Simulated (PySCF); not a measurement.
Gas-phase reaction: GeH₂Cl₂ + 2 Cl ⇌ GeCl₄ + 2 H

Computed with PySCF (xtb for GFN2) and rigid-rotor harmonic-oscillator thermochemistry at 1 bar. † marks an energy on the PBE0/def2-TZVP geometry and frequencies; other levels use their own. MP2 and CCSD(T) freeze the core. Open shells (unrestricted): Cl (multiplicity 2, electronic degeneracy 6), H (multiplicity 2); the rest are closed-shell singlets. GFN2 has no spin-polarisation term. Spin-orbit splitting is ignored; it lowers the true energy and changes the entropy of Cl. Ge: all electrons, no relativistic terms. MP2 isn't extrapolated to the basis-set limit; its ΔH°(298 K) is -116.6 kJ in def2-SVP and -148.1 kJ in def2-TZVPP. CCSD(T) isn't extrapolated to the basis-set limit; its ΔH°(298 K) is -63.6 kJ in def2-SVP and -84.4 kJ in def2-TZVPP. The harmonic model lacks anharmonicity and excited electronic states, which grow with temperature; levels with a mode under 35 cm⁻¹ are left out.

```csv
level,"ΔE electronic, kJ","ΔH°(298 K), kJ","ΔS°(298 K), J/K","ΔG°(1800 K), kJ"
CCSD(T)/def2-SVP†,-36,-64,-59,9
GFN2-xTB,-7,-30,-48,24
HF/def2-TZVP†,-9,-36,-59,36
MP2/def2-TZVPP†,-121,-148,-59,-76
PBE0/def2-SVP†,-83,-110,-59,-37
PBE0/def2-TZVP,-87,-114,-59,-41
ωB97X-V/def2-TZVP†,-78,-105,-59,-33
```
ΔH° is lowest at MP2/def2-TZVPP† and highest at GFN2-xTB. No reference value is set beside these.
